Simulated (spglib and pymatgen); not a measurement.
A powder of Sr$_{2}$Cu(OF)$_{2}$ is tetragonal.

Simulated powder pattern, Cu Kα1, λ = 1.54056 Å (kinematic, ideal powder, no thermal factors, no anomalous dispersion; the 18 strongest lines at most, above 1 %, up to 2θ = 90°):

```json
[
 {"2θ (°)": "13.66", "I/Imax (%)": "6.7"},
 {"2θ (°)": "23.22", "I/Imax (%)": "9.6"},
 {"2θ (°)": "30.41", "I/Imax (%)": "100"},
 {"2θ (°)": "31.56", "I/Imax (%)": "29"},
 {"2θ (°)": "41.46", "I/Imax (%)": "21"},
 {"2θ (°)": "42.35", "I/Imax (%)": "26"},
 {"2θ (°)": "45.23", "I/Imax (%)": "35"},
 {"2θ (°)": "53.29", "I/Imax (%)": "8.2"},
 {"2θ (°)": "55.48", "I/Imax (%)": "35"},
 {"2θ (°)": "56.79", "I/Imax (%)": "7.4"},
 {"2θ (°)": "63.02", "I/Imax (%)": "12"},
 {"2θ (°)": "65.89", "I/Imax (%)": "10"},
 {"2θ (°)": "66.43", "I/Imax (%)": "6.1"},
 {"2θ (°)": "74.28", "I/Imax (%)": "7.1"},
 {"2θ (°)": "74.90", "I/Imax (%)": "5.6"},
 {"2θ (°)": "75.41", "I/Imax (%)": "12"},
 {"2θ (°)": "81.52", "I/Imax (%)": "6.4"},
 {"2θ (°)": "85.93", "I/Imax (%)": "6.4"}
]
```

Question: Index the lines and give the lattice centring and cell parameters.

Answer: Centring I, a = b = 4.006 Å, c = 12.958 Å, α = β = γ = 90.00°. Lines: 13.66° (002), 23.22° (101), 30.41° (103), 31.56° (110), 41.46° (105), 42.35° (114), 45.23° (200), 53.29° (116), 55.48° (213), 56.79° (008), 63.02° (215), 65.89° (220), 66.43° (118), 74.28° (303), 74.90° (310), 75.41° (208), 81.52° (314), 85.93° (1 0 11). The structure behind the pattern has space group I4/mmm (No. 139); the lines alone need not fix it.

Coordinates from mp-1025280 of the Materials Project (computed, not measured). By spglib and pymatgen, symprec 0.01 Å.
